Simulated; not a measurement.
Related cells compared by their band gap.

Cell A: Y2Ti2S2O5 (I4/mmm), 11 atoms in the cell, the relaxed perfect crystal repeated, atoms not moved again; this is a cell whose start was taken from, or built on, an entry of a structure database, and that this text hasn't matched to a measured one; spin state with PBE: run without spin, k-point mesh 8×8×3 on the run's own vectors.

Cell B: a slab of Y2Ti2S2O5 (I4/mmm) cut along (001), 22 atoms, square cell of 3.79 Å (14.4 Å²), symmetry P4/nmm within 0.02 Å, 21.0 Å thick under 16 Å of vacuum, in-plane vectors held at the crystal's; planes from bottom to top: S | Y | O2 | Ti | O | Ti | O2 | Y | S × 2 | Y | O2 | Ti | O | Ti | O2 | Y | S; all atoms within 0.5 Å of the crystal's sites, in a cell too small to show a reconstruction; the host is a cell whose start was taken from, or built on, an entry of a structure database, and that this text hasn't matched to a measured one; spin state with PBE: run without spin, k-point mesh 8×8×1.
```
CELL_PARAMETERS angstrom
      3.78878     0.00000     0.00000
      0.00000     3.78878     0.00000
      0.00000     0.00000    36.97750
ATOMIC_POSITIONS crystal
  Y  0.50000 0.50000 0.75833
  Y  0.00000 0.00000 0.24167
  Y  0.00000 0.00000 0.44800
  Y  0.50000 0.50000 0.55200
  Ti 0.50000 0.50000 0.29518
  Ti 0.00000 0.00000 0.70482
  Ti 0.00000 0.00000 0.60685
  Ti 0.50000 0.50000 0.39315
  S  0.50000 0.50000 0.21537
  S  0.00000 0.00000 0.78463
  S  0.00000 0.00000 0.52792
  S  0.50000 0.50000 0.47208
  O  0.00000 0.00000 0.65580
  O  0.00000 0.50000 0.28257
  O  0.50000 0.00000 0.71743
  O  0.50000 0.00000 0.28257
  O  0.00000 0.50000 0.71743
  O  0.50000 0.50000 0.34420
  O  0.50000 0.00000 0.59382
  O  0.00000 0.50000 0.40618
  O  0.00000 0.50000 0.59382
  O  0.50000 0.00000 0.40618
```

Plane-wave PAW calculations with the program, its default PAW set, cutoff 500 eV. The structures are at rest with PBE, within the held lattices; other levels are single points on them. Neutral cells; Fermi-Dirac smearing of at most 0.05 eV in the solids, energies taken to zero width. The lattices are those relaxed with PBE, so at other levels the solids can be strained. Larger cells are relaxed from a start prepared with the learned potential CHGNet till forces fall under 0.03 eV/Å, which some starts already meet. The structures are the rest points that the relaxations reached, not proven lowest. No correction for cell size. The runs are scalar-relativistic, without spin-orbit coupling. A dispersion term ran beside these levels; it doesn't touch the electrons. Gaps are highest filled to lowest empty Kohn-Sham level on the run's k-point mesh, states of defects and surfaces included; edges off the mesh make the true gap smaller, and under 0.08 eV counts as none; a gap is called direct where the least direct separation is within 0.02 eV of it.

Problem. Give the band gap (eV) at the level r2SCAN, cell by cell.

Solution. 
```tsv
cell	r2SCAN
A	1.11
B	1.01
```

With r2SCAN the value of A exceeds that of B by 0.1 eV.
